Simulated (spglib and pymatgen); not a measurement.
```cif
data_O14S2Sm2Te2Zn
_chemical_formula_sum 'Sm2 Zn1 Te2 S2 O14'
_space_group_name_H-M_alt 'P-1'
_space_group_IT_number 2
_space_group_name_Hall '-P 1'
_cell_length_a 5.37159
_cell_length_b 8.02539
_cell_length_c 8.27300
_cell_angle_alpha 63.977
_cell_angle_beta 73.231
_cell_angle_gamma 85.821
loop_
_space_group_symop_operation_xyz
  'x, y, z'
  '-x, -y, -z'
loop_
_atom_site_label
_atom_site_type_symbol
_atom_site_symmetry_multiplicity
_atom_site_Wyckoff_symbol
_atom_site_fract_x
_atom_site_fract_y
_atom_site_fract_z
_atom_site_occupancy
Sm1 Sm 2 i 0.08750 0.25230 0.01440 1
Zn1 Zn 1 b 0.00000 0.00000 0.50000 1
Te1 Te 2 i 0.51910 0.26680 0.34170 1
S1 S 2 i 0.23040 0.75260 0.25330 1
O1 O 2 i 0.09710 0.59420 0.25800 1
O2 O 2 i 0.12460 0.77220 0.42970 1
O3 O 2 i 0.51430 0.72800 0.22140 1
O4 O 2 i 0.17810 0.92110 0.09050 1
O5 O 2 i 0.74900 0.43370 0.10860 1
O6 O 2 i 0.28030 0.19160 0.25260 1
O7 O 2 i 0.75060 0.07390 0.33740 1
```

**Question.** Do the factor-group analysis of the Γ-point phonons.

**Answer.** Point group -1, 21 atoms in the primitive cell, 63 modes. Γ = 30Ag + 33Au. Acoustic: 3Au. IR active: 30Au. Raman active: 30Ag. Silent: none. (Labels as in phonopy's character tables, standard setting.)

**Question.** Which tensor components does the point group allow?

**Answer.** 
- Point group = -1
- Centre of inversion = yes
- Chiral (Sohncke) group = no
- Spontaneous polarisation = forbidden
- Dielectric tensor = 6 independent; non-zero ε11, ε22, ε33, ε23, ε13, ε12
- Piezoelectric tensor = all zero
- Elastic tensor = 21 independent; non-zero C11, C12, C13, C14, C15, C16, C22, C23, C24, C25, C26, C33, C34, C35, C36, C44, C45, C46, C55, C56, C66

(Cartesian frame: a along x, b in the xy plane; Voigt indices.)

Coordinates from mp-1190396 of the Materials Project (computed, not measured). Worked out with spglib and pymatgen to 0.01 Å.
